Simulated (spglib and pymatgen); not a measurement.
LiTaGeO₅: monoclinic, a = 7.5833 Å, b = 8.0775 Å, c = 7.4789 Å, α = 90.00°, β = 119.50°, γ = 90.00°.

Task: Compute d for (0 -1 2) and (001) and their interplanar angle.

Result: d(0 -1 2) = 3.019 Å, d(001) = 6.509 Å, angle between normals 21.9°; both lie in the zone [-1 0 0].

Task: Give the spacings of the planes (-1 1 2) and (301) and the angle between them.

Result: d(-1 1 2) = 3.393 Å, d(301) = 1.829 Å, angle between normals 77.2°; both lie in the zone [1 7 -3].

Task: Compute d for (1 2 -2) and (0 -2 3) and their interplanar angle.

Result: d(1 2 -2) = 2.744 Å, d(0 -2 3) = 1.911 Å, angle between normals 152.1°; both lie in the zone [2 -3 -2].

Structure: Materials Project mp-6478, relaxed with DFT. By spglib and pymatgen, symprec 0.01 Å.
